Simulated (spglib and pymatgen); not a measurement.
The cell below is in an arbitrary setting: basis, origin, orientation and order of atoms are not standard.

```yaml
crystal:
  lattice:
    - [-6.18354, 1.25330, -5.12428]
    - [-6.64505, -12.39217, 4.98779]
    - [-1.23383, 7.39065, -3.14980]
  atoms:
    - { symbol: Mn, position: [0.24407, 0.03699, 0.14783] }
    - { symbol: Mn, position: [0.32826, 0.54419, 0.45793] }
    - { symbol: Mn, position: [0.72256, 0.03699, 0.85213] }
    - { symbol: Mn, position: [0.92686, 0.53699, 0.73923] }
    - { symbol: Mn, position: [0.53976, 0.03699, 0.33063] }
    - { symbol: Mn, position: [0.63117, 0.53699, 0.55643] }
    - { symbol: Mn, position: [0.82826, 0.04419, 0.45793] }
    - { symbol: Mn, position: [0.44836, 0.53699, 0.03493] }
    - { symbol: O, position: [0.53376, 0.83239, 0.16393] }
    - { symbol: O, position: [0.41676, 0.83239, 0.52803] }
    - { symbol: O, position: [0.16337, 0.33239, 0.54063] }
    - { symbol: O, position: [0.92477, 0.79449, 0.16403] }
    - { symbol: O, position: [0.63027, 0.29449, 0.11173] }
    - { symbol: O, position: [0.16967, 0.83239, 0.41103] }
    - { symbol: O, position: [0.90160, 0.30419, 0.31126] }
    - { symbol: O, position: [0.04636, 0.33239, 0.90473] }
    - { symbol: O, position: [0.41046, 0.33239, 0.65763] }
    - { symbol: O, position: [0.02566, 0.79449, 0.80533] }
    - { symbol: O, position: [0.73493, 0.80419, 0.64459] }
    - { symbol: O, position: [0.37246, 0.29449, 0.01083] }
    - { symbol: O, position: [0.73116, 0.29449, 0.75303] }
    - { symbol: O, position: [0.28346, 0.79449, 0.90623] }
    - { symbol: Si, position: [0.23450, 0.97129, 0.64546] }
    - { symbol: Si, position: [0.06783, 0.47129, 0.97879] }
```

Task: Find the space group, the conventional cell and the occupied Wyckoff positions.

Result: Hexagonal, point group 6, Pearson symbol hP24; the primitive cell holds 24 atoms. Sites, in one of the equivalent choices of origin:

Space group P6₃ (No. 173); a = b = 8.1281 Å, c = 4.9402 Å, α = β = 90.00°, γ = 120.00°

```
atom  site  symmetry       x       y       z
----  ----  --------  ------  ------  ------
Mn      2a       3..  0.0000  0.0000  0.4894
Mn      6c         1  0.2957  0.4086  0.4966
Si      2b       3..  0.3333  0.6667  0.0623
O       2b       3..  0.6667  0.3333  0.2294
O       6c         1  0.2055  0.1532  0.2391
O       6c         1  0.1296  0.5063  0.2012
```

Structure: Materials Project mp-18442, relaxed with DFT. Worked out with spglib and pymatgen to 0.01 Å.
